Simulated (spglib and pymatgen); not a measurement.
A powder of La2MgNiO6 is trigonal.

Simulated powder pattern, Cu Kα, λ = 1.54184 Å (kinematic, ideal powder, no thermal factors, no anomalous dispersion; the 18 strongest lines at most, above 1 %, up to 2θ = 90°):

```csv
2θ (°),I/Imax (%)
19.74,8.3
22.97,48
32.40,100
33.02,100
40.09,35
41.12,12
46.94,63
52.46,13
53.30,9.9
57.80,24
58.19,41
59.37,18
67.84,17
69.28,18
77.54,16
78.57,17
82.50,6.2
86.56,8.4
```

Task: Assign Miller indices and find the cell.

Result: Centring R, a = 5.526 Å, b = 5.526 Å, c = 13.170 Å, α = 90.00°, β = 90.00°, γ = 120.00°. Lines: 19.74° (1 0 -1 1), 22.97° (0 1 -1 2), 32.40° (1 1 -2 0), 33.02° (1 0 -1 4), 40.09° (2 0 -2 2), 41.12° (0006), 46.94° (0 2 -2 4), 52.46° (3 -2 -1 2)+(1 2 -3 2), 53.30° (2 -1 -1 6)+(1 1 -2 6), 57.80° (3 0 -3 0), 58.19° (2 1 -3 4)+(3 -1 -2 4), 59.37° (0 1 -1 8), 67.84° (2 2 -4 0), 69.28° (2 0 -2 8), 77.54° (1 3 -4 4)+(4 -3 -1 4), 78.57° (3 -2 -1 8)+(1 2 -3 8), 82.50° (2 2 -4 6)+(4 -2 -2 6), 86.56° (4 0 -4 4). The structure behind the pattern has space group R-3, hexagonal axes (No. 148); the lines alone need not fix it.

Coordinates from mp-1391671 of the Materials Project (computed, not measured). Worked out with spglib and pymatgen to 0.01 Å.
